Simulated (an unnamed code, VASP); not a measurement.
# HC2 (armchair C ribbon N=4 H edges) in two plane-wave programs

Wanted: the spread between two codes on one cell, functional and k mesh. Of the first pair: The structure shown is the start of the unnamed-code relaxation below; VASP solves that cell, so the two are compared at the walk's first step.

Method: plane waves, with VASP 6.6.1 beside it; PBE, in the unnamed code.

## (1) The structure

The cell holds 12 atoms: 8 C and 4 H. Cell: a = 12.543 Å, b = 7.000 Å, c = 4.260 Å, α = 90.0°, β = 90.0°, γ = 90.0°. Vacuum lies along a and b. The structure's axis is c.

## (2) the unnamed code: relaxation, PBE

The unnamed code runs on its default PAW (the set named soft_2) files.

The two programs are compared at the cell with which this relaxation starts, whose forces are those of its first step.

Contents of input.yaml:

```yaml
crystal:
  lattice:
    - [12.543, 0.0, 0.0]
    - [0.0, 7.0, 0.0]
    - [0.0, 0.0, 4.26]
  atoms:
    - { symbol: C, position: [0.352917738, 0.5, 0.0] }
    - { symbol: C, position: [0.549004172, 0.5, 0.0] }
    - { symbol: C, position: [0.352917738, 0.5, 0.333333333] }
    - { symbol: C, position: [0.549004172, 0.5, 0.333333333] }
    - { symbol: H, position: [0.720925025, 0.5, 0.374413146] }
    - { symbol: H, position: [0.279040102, 0.5, 0.458920188] }
    - { symbol: C, position: [0.450960955, 0.5, 0.5] }
    - { symbol: C, position: [0.647047389, 0.5, 0.5] }
    - { symbol: C, position: [0.450960955, 0.5, 0.833333333] }
    - { symbol: C, position: [0.647047389, 0.5, 0.833333333] }
    - { symbol: H, position: [0.279040102, 0.5, 0.874413146] }
    - { symbol: H, position: [0.720925025, 0.5, 0.958920188] }
kpoints:
  mp_grid: { grid: [1, 1, 19] }
scf:
  occupations: { method: fermi_dirac, width: 0.05 }
hamiltonian:
  xc: pbe
relax:
  cell: { fix: [a, b, alpha, beta, gamma] }
  max_steps: 45
  f_tol: 0.03
```

Run with:

```
dft run input.yaml --threads 4 --pin off --max-ram 16384MiB --backend cpu --events-out ev --progress --plain --runs-dir out
```

Numbers of over 12 decimals in the logs are rounded to 6 here.

The program printed:

```text
Engine: dft, aarch64-unknown-linux-gnu
Pseudopotentials: kind: paw
Pseudopotential: C, paw, valence charge 4, recommended cutoff 420 eV (normal), C.paw
Pseudopotential: H, paw, valence charge 1, recommended cutoff 420 eV (normal), H.paw
Functional definition: PBE
  parameter kappa = 0.804
  parameter beta = 0.066725
  exchange = pbe_x(kappa = kappa, mu = beta*pi^2/3)
  correlation = pbe_c(beta = beta)
Crystal: 12 atoms, lattice volume = 374.032 Å³
Basis set: ecut = 420 eV, 7325 PW (Γ), exchange–correlation on 180×96×60 points (8 copies of the dense FFT grid, shifted against one another)
Bands: 30, of which v1, the nominal top of the filled ones, is band 18 counted from 1 (17 counted from 0)
Symmetry: 8 space group operations
Space group: Pmma (ITA 51), of the structure as read, at distance tolerance 7.2e-5 Å
k-points: 10 of 19
Non-local potential: C, projectors of the file, l = 0: 2, l = 1: 2, l = 2: 1
Non-local potential: H, projectors of the file, l = 0: 2, l = 1: 1
PAW form: soft (Blöchl's): semilocal exchange-correlation on the pseudo side does not see the compensation charge
PAW one-centre angular grid: C, 110 points (default); XC on 64 Gauss nodes
PAW one-centre angular grid: H, 110 points (default); XC on 64 Gauss nodes
Initial density: superposition of atomic densities (neutral atoms: chi_scale 0, normalization atom), corrected by the library's trained network
Initial wavefunctions: pseudopotential atomic-orbital guess
Functional: x = pbe(κ = 0.804, μ = 0.219515), c = pbe(β = 0.066725)
SCF iter   1: F=—  HF=-2070.581422 eV  |F-HF|=—  |Δ(HF+E_count)|=         —  Δρ=2.40e-3  dr2=5.58e-2  ethr=1.77e-3  ⟨swp⟩=6.5  Hψ=1610  notcnv=0  defer=21
preconditioner: auto → Resta (q_TF=auto, 1.847 Å⁻¹)  ε∞=1.7  [insulator: Δε(μ)=2.362 eV  Ē_g=13.655 eV  σ=0.050 eV  W_gap=1.00  n_scr=44 (ndim 8)  ℏωp=11.5 eV  f_vac=0.666  D(μ)=0.00/eV (n_scr^D=0)  ε∞_Penn≈1.7  vacuum switching on, ρ_ref=1.4e-2 e/Å³]
SCF iter   2: F=—  HF=-2070.568323 eV  |F-HF|=—  |Δ(HF+E_count)|=   1.31e-2  Δρ=1.51e-3  dr2=8.40e-3  ethr=1.55e-4  ⟨swp⟩=2.4  Hψ=549  notcnv=0  defer=49
SCF iter   3: F=—  HF=-2070.567871 eV  |F-HF|=—  |Δ(HF+E_count)|=   4.53e-4  Δρ=6.53e-4  dr2=1.66e-3  ethr=2.33e-5  ⟨swp⟩=2.0  Hψ=457  notcnv=0  defer=49
SCF iter   4: F=—  HF=-2070.568459 eV  |F-HF|=—  |Δ(HF+E_count)|=   5.88e-4  Δρ=1.35e-4  dr2=6.39e-5  ethr=4.61e-6  ⟨swp⟩=2.6  Hψ=480  notcnv=0  defer=49
SCF iter   5: F=—  HF=-2070.568611 eV  |F-HF|=—  |Δ(HF+E_count)|=   1.53e-4  Δρ=3.44e-5  dr2=2.64e-6  ethr=1.77e-7  ⟨swp⟩=2.1  Hψ=490  notcnv=0  defer=49
SCF iter   6: F=-2070.568613 eV  HF=-2070.568613 eV  |F-HF|=7.54e-8  |Δ(HF+E_count)|=   1.27e-6  Δρ=4.59e-6  dr2=3.58e-8  ethr=2.78e-10  ⟨swp⟩=3.1  Hψ=1144  notcnv=0
SCF 1 converged in 6 iterations: F = -2070.568613 eV  dr2 = 3.58e-8
  greatest PAW one-centre occupation: 0.674 electrons in one spin orbital (limit 2), on the C atom at site 8 (counted from 0), in its partial waves of l = 0
relax step   1: F+E_penalty+E_count = -2070.56861274 eV  Δ(F+E_penalty+E_count) = +0.000e0 eV  max|allowed force component| = 2.629e0 eV/Å  Δτ_max = 0.0000 Å  P = +0.257 GPa  Ω = 374.032 Å³  fix = [a, b, alpha, beta, gamma]  reactions: a +0.246, b +0.092 GPa  (6 SCF iters, dr2 threshold 1.00e-7 eV, accepted)
[...]
relax step   2: F+E_penalty+E_count = -2070.78563668 eV  Δ(F+E_penalty+E_count) = -2.170e-1 eV  max|allowed force component| = 8.073e-1 eV/Å  Δτ_max = 0.0565 Å  P = +0.050 GPa  Ω = 379.062 Å³  energy of the carried Pulay correction = -4.040e-3 eV  fix = [a, b, alpha, beta, gamma]  reactions: a +0.319, b +0.079 GPa  (6 SCF iters, dr2 threshold 1.20e-6 eV, accepted)
[...]
relax step   3: F+E_penalty+E_count = -2070.80098065 eV  Δ(F+E_penalty+E_count) = -1.534e-2 eV  max|allowed force component| = 6.889e-2 eV/Å  Δτ_max = 0.0135 Å  P = +0.068 GPa  Ω = 379.464 Å³  energy of the carried Pulay correction = -4.361e-3 eV  fix = [a, b, alpha, beta, gamma]  reactions: a -0.044, b +0.077 GPa  (5 SCF iters, dr2 threshold 1.20e-6 eV, accepted)
[...]
relax step   4: F+E_penalty+E_count = -2070.80118758 eV  Δ(F+E_penalty+E_count) = -2.069e-4 eV  max|allowed force component| = 1.483e-2 eV/Å  Δτ_max = 0.0023 Å  P = +0.020 GPa  Ω = 379.644 Å³  energy of the carried Pulay correction = -4.505e-3 eV  fix = [a, b, alpha, beta, gamma]  reactions: a -0.017, b +0.077 GPa  (4 SCF iters, dr2 threshold 2.97e-7 eV, accepted)
[...]
relax step   5: F+E_penalty+E_count = -2070.80585766 eV  Δ(F+E_penalty+E_count) = -4.670e-3 eV  max|allowed force component| = 1.496e-2 eV/Å  Δτ_max = 0.0000 Å  P = +0.034 GPa  Ω = 379.644 Å³  fix = [a, b, alpha, beta, gamma]  reactions: a -0.013, b +0.096 GPa  stress off target by 2.04e-2 GPa on what of the cell is left free  SCF on the basis re-selected at this cell (its energy is not comparable with the rows above)  (6 SCF iters)
basis re-selected at this cell: Δ(F+E_penalty+E_count) = -4.670e-3 eV, ΔP = +0.014 GPa vs the last step (what re-selecting the basis moved, of the pressure what is left beyond the Pulay correction that the steps carried, after the strain that the cell walked since its last selection, with what the two solves' SCF thresholds leave and, on support functions, any second-order correction that the steps lacked; it is no m [...]
SCF converged after 6 iterations
Free energy (F): -2070.805858 eV
Harris-Foulkes:  -2070.805858 eV  (|F-HF|=3.79e-9)
Internal energy: -2070.805858 eV  (E = F + TS)
E sigma→0 (E₀):  -2070.805858 eV
Fermi energy:    -1.618013 eV
--- Per-component energies (eV) ---
  E_band       = -369.900905
  E_kinetic    = 778.850658
  E_local      = -5957.667348  (includes V_loc(G=0)·N_el)
  E_nonlocal   = 225.556525
  E_hartree    = 2580.050158
  E_xc         = -418.522883
  E_vxc        = -519.626376  (∫ρ·V_xc dr)
  E_paw        = -796.930323  (= ΣΔE_a)
  E_vpaw       = -57.109414  (= ΣTr[D̂ρ^β])
  E_aug_tail   = -0.005453  (compensation charges beyond the density's cutoff)
  E_ewald      = 1517.862808
  E_smearing   = -0.000000  (= −TS)
  E_closure    = -0.000000  (closes the sum)
  Σ components = -2070.805858   (vs F -2070.805858, Δ=0.00e0)
--- Forces (eV/Å), atoms counted from 1 ---
  atom   1  C     -0.00694492     0.00000000     0.01400668
  atom   2  C     -0.00456757     0.00000000    -0.01495863
  atom   3  C     -0.00694492     0.00000000    -0.01400668
  atom   4  C     -0.00456757     0.00000000     0.01495863
  atom   5  H     -0.00587107     0.00000000    -0.00423927
  atom   6  H      0.00587107     0.00000000     0.00423927
  atom   7  C      0.00456757     0.00000000    -0.01495863
  atom   8  C      0.00694492     0.00000000     0.01400668
  atom   9  C      0.00456757     0.00000000     0.01495863
  atom  10  C      0.00694492     0.00000000    -0.01400668
  atom  11  H      0.00587107     0.00000000    -0.00423927
  atom  12  H     -0.00587107     0.00000000     0.00423927
  max |Σ_I F_I| component: 4.34e-18 eV/Å
--- Stress (GPa, compression-positive) ---
       -0.013051       0.000000       0.000000
        0.000000       0.095847       0.000000
        0.000000       0.000000       0.020351
  P = ⅓ Tr σ = 0.0344 GPa (0.344 kbar)
--- Relaxed structure (4 steps of the walk, 4 accepted, 1 SCFs on fresh bases) ---
  F+E_penalty+E_count = -2070.80585766 eV   max|allowed force component| = 1.496e-2 eV/Å   (the final SCF, on the basis selected at the relaxed cell)
  cell:  # Å, volume = 379.6443 Å³
    - [12.543, 0.0, 0.0]
    - [0.0, 7.0, 0.0]
    - [0.0, 0.0, 4.323917]
  atoms:
    - { symbol: C, position: [0.354765, 0.5, 0.00824135] }
    - { symbol: C, position: [0.548981, 0.5, -0.000639162] }
    - { symbol: C, position: [0.354765, 0.5, 0.325092] }
    - { symbol: C, position: [0.548981, 0.5, 0.333972] }
    - { symbol: H, position: [0.721758, 0.5, 0.389845] }
    - { symbol: H, position: [0.278207, 0.5, 0.443488] }
    - { symbol: C, position: [0.450984, 0.5, 0.499361] }
    - { symbol: C, position: [0.645200, 0.5, 0.508241] }
    - { symbol: C, position: [0.450984, 0.5, 0.833972] }
    - { symbol: C, position: [0.645200, 0.5, 0.825092] }
    - { symbol: H, position: [0.278207, 0.5, 0.889845] }
    - { symbol: H, position: [0.721758, 0.5, 0.943488] }
```

Elapsed: 9.1 s, on 4 threads of Arm Neoverse V1, shared host; peak memory 0.67 GiB.

Reading the cycles: dr2 is the Hartree energy of the density residual (eV), the measure of convergence; HF is the Harris–Foulkes estimate of the energy, which meets the free energy F at convergence.

## (3) VASP: single point, PBE, start cell, pair 1

The same cell, functional, mesh and smearing now go to VASP, with its own data sets.

Lines of VASP's logs that name or quote its potential files are left out.

Contents of INCAR:

```
SYSTEM = HC2
PREC = Accurate
ENCUT = 520
EDIFF = 1E-06
NELM = 120
ISMEAR = -1
SIGMA = 0.05
LREAL = .FALSE.
ALGO = Normal
GGA = PE
NBANDS = 30
LORBIT = 11
LWAVE = .FALSE.
LCHARG = .FALSE.
ISIF = 2
LASPH = .TRUE.
GGA_COMPAT = .FALSE.
EFERMI = MIDGAP
KPAR = 2
```

Contents of POSCAR:

```
HC2
1.0
   12.5430000000      0.0000000000      0.0000000000
    0.0000000000      7.0000000000      0.0000000000
    0.0000000000      0.0000000000      4.2600000000
C H
8 4
Direct
    0.3529177628      0.5000000000      1.0000000000
    0.5490041855      0.5000000000      1.0000000000
    0.3529177628      0.5000000000      0.3333333333
    0.5490041855      0.5000000000      0.3333333333
    0.4509609742      0.5000000000      0.5000000000
    0.6470473969      0.5000000000      0.5000000000
    0.4509609742      0.5000000000      0.8333333333
    0.6470473969      0.5000000000      0.8333333333
    0.7209250578      0.5000000000      0.3744131455
    0.2790401020      0.5000000000      0.4589201878
    0.2790401020      0.5000000000      0.8744131455
    0.7209250578      0.5000000000      0.9589201878
```

Contents of KPOINTS:

```
Automatic mesh
0
Gamma
1 1 19
0 0 0
```

PAW data sets: C and H (PBE family, release 64).

Run with:

```
mpirun -np 2 vasp_std
```

The program printed:

```text
[banner, memory and clock lines left out]
running    2 mpi-ranks, on    1 nodes
 distrk:  each k-point on    1 cores,    2 groups
 distr:  one band on    1 cores,    1 groups

 POSCAR found type information on POSCAR C H
 POSCAR found :  2 types and      12 ions
 LDA part: xc-table for (Slater+PW92), standard interpolation
 POSCAR, INCAR and KPOINTS ok, starting setup
 FFT: planning ... GRIDC
 FFT: planning ... GRID_SOFT
 FFT: planning ... GRID
 WAVECAR not read
 entering main loop
       N       E                     dE             d eps       ncg     rms          rms(c)
DAV:   1     0.267291883818E+03    0.26729E+03   -0.13363E+04   600   0.901E+02
DAV:   2    -0.483308184514E+02   -0.31562E+03   -0.29845E+03   912   0.211E+02
DAV:   3    -0.932632396247E+02   -0.44932E+02   -0.44729E+02   760   0.870E+01
DAV:   4    -0.944694189107E+02   -0.12062E+01   -0.12035E+01   752   0.181E+01
DAV:   5    -0.945049604696E+02   -0.35542E-01   -0.35495E-01   872   0.289E+00    0.145E+01
DAV:   6    -0.889073378291E+02    0.55976E+01   -0.59299E+00   716   0.105E+01    0.817E+00
DAV:   7    -0.869880301592E+02    0.19193E+01   -0.53962E+00   736   0.990E+00    0.265E+00
DAV:   8    -0.868996094794E+02    0.88421E-01   -0.23337E-01   790   0.227E+00    0.525E-01
DAV:   9    -0.868817716478E+02    0.17838E-01   -0.24893E-02   752   0.824E-01    0.245E-01
DAV:  10    -0.868800155402E+02    0.17561E-02   -0.75023E-03   666   0.437E-01    0.125E-01
DAV:  11    -0.868782639796E+02    0.17516E-02   -0.49443E-03   636   0.309E-01    0.868E-02
DAV:  12    -0.868805579871E+02   -0.22940E-02   -0.19043E-03   654   0.189E-01    0.398E-02
DAV:  13    -0.868842452658E+02   -0.36873E-02   -0.76872E-04   690   0.128E-01    0.296E-02
DAV:  14    -0.868860854667E+02   -0.18402E-02   -0.27837E-04   690   0.832E-02    0.155E-02
DAV:  15    -0.868864386327E+02   -0.35317E-03   -0.77497E-05   678   0.385E-02    0.867E-03
DAV:  16    -0.868867138710E+02   -0.27524E-03   -0.46096E-05   636   0.269E-02    0.450E-03
DAV:  17    -0.868867438800E+02   -0.30009E-04   -0.36428E-06   700   0.101E-02    0.155E-03
DAV:  18    -0.868867592198E+02   -0.15340E-04   -0.20083E-06   590   0.593E-03    0.130E-03
DAV:  19    -0.868867643480E+02   -0.51281E-05   -0.41866E-07   560   0.280E-03    0.384E-04
DAV:  20    -0.868867671516E+02   -0.28036E-05   -0.33339E-07   518   0.200E-03    0.363E-04
DAV:  21    -0.868867674215E+02   -0.26987E-06   -0.47976E-08   524   0.955E-04
   1 F= -.86886767E+02 E0= -.86886767E+02  d E =-.398145E-10
```

(Continued in part 2 of 2.)

[Lines on the potential files, build, host, timing and source positions are cut from VASP's logs without a mark.]

[Logs are printed without paths, hosts, clocks, repeated set-up lines and the standing remarks that a program may print on its own settings, such as how far it seeks lower states.]

[Hosts, paths, dates, database ids (printed as entryN), source tags and the programs' standing remarks are cut or masked in the printed files.]

[VASP runs that did not converge can be left out without a line of their own.]
